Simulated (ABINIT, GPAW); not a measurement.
A GPAW input for a self-consistent single point of ZnCo (P1, 2 atoms in the cell) (DFT LDA (Perdew-Wang 92), plane waves, GPAW PAW datasets LDA (gpaw-data 1.0.1)):

```python
from ase import Atoms
from ase.units import GPa
from gpaw import GPAW, PW, FermiDirac

atoms = Atoms(['Zn', 'Co'],
              cell=[[2.607220, 0.000000, 0.000000],
                    [-1.303610, 2.257919, 0.000000],
                    [0.000000, 0.000000, 4.171680]],
              scaled_positions=[[0.656067, 0.320560, -0.006408],
                                [0.010600, 0.012773, 0.506408]],
              pbc=True)

atoms.set_initial_magnetic_moments([0.0, 3.0])

calc = GPAW(spinpol=True,
            mode=PW(850),
            xc='LDA',
            kpts=(9, 9, 5),
            occupations=FermiDirac(0.1),
            nbands=-6,
            convergence={'density': 1e-05},
            symmetry={'symmorphic': False, 'tolerance': 0.0005},
            maxiter=150)

atoms.calc = calc

energy = atoms.get_potential_energy()
print('Energy (eV):', round(energy, 6))
forces = atoms.get_forces()
print('Forces (eV/Ang):')
print(forces.round(5))
stress = atoms.get_stress()
print('Stress (GPa, Voigt):', (stress / GPa).round(4))
```

**Question.** Translate this input to ABINIT.

**Answer.** One input that does it (others would too):

```
# ZnCo, JTH v2.0 LDA PAW
pp_dirpath "./"
pseudos "Zn.LDA_PW-JTH.xml, Co.LDA_PW-JTH.xml"
acell 2.6072200000 2.6072202137 4.1716800000 Angstrom
rprim
         1.0000000000    0.0000000000    0.0000000000
        -0.4999999590    0.8660254274    0.0000000000
         0.0000000000    0.0000000000    1.0000000000
natom 2
ntypat 2
znucl 30 27
typat 1 2
xcart
         1.2926257821    0.7237985146    4.1449478746
         0.0109855215    0.0288403994    2.1125721254
      Angstrom
ecut 60 Ry
pawecutdg 120 Ry
nsppol 2
spinat
      0 0 0
      0 0 3
occopt 3
tsmear 0.00367493
nband 22
kptopt 1
ngkpt 9 9 5
nshiftk 1
shiftk 0 0 0
nstep 100
tolvrs 1.0e-11
prtwf 0
prtden 0
enunit 2
```

Basis, cutoffs, solver keys and any potentials are the target program's own. This input uses DFT, LDA (PW92), plane waves, PAW (JTH v2.0 LDA PAW). LDA parametrisations can differ slightly between programs.

The starting cell comes from a database of computed structures (which also holds hypothetical and non-ambient phases and stackings), without a prior relaxation at this level. Its atoms were displaced at random from the sites of space group no. 187.
